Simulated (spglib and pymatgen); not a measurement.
La3(Al2Si3)2 in P-3m1

Space group P-3m1 (No. 164); a = 4.189 Å, b = 4.189 Å, c = 18.568 Å, α = 90.00°, β = 90.00°, γ = 120.00°

```
atom  site  symmetry       x       y       z
----  ----  --------  ------  ------  ------
La      2c       3m.  0.0000  0.0000  0.1134
La      1b      -3m.  0.0000  0.0000  0.5000
Al      2d       3m.  0.6667  0.3333  0.2593
Al      2d       3m.  0.3333  0.6667  0.3593
Si      2d       3m.  0.6667  0.3333  0.3956
Si      2d       3m.  0.6667  0.3333  0.0031
Si      2d       3m.  0.3333  0.6667  0.2226
```

Question: Decompose the zone-centre vibrations into irreducible representations and say which are IR or Raman active.

Answer: Point group -3m, 13 atoms in the primitive cell, 39 modes. Γ = 6A1g + 6Eg + 7A2u + 7Eu. Acoustic: A2u + Eu. IR active: 6A2u + 6Eu. Raman active: 6A1g + 6Eg. Silent: none. (Labels as in phonopy's character tables, standard setting.)

Coordinates from mp-1211155 of the Materials Project (computed, not measured). By spglib and pymatgen, symprec 0.01 Å.
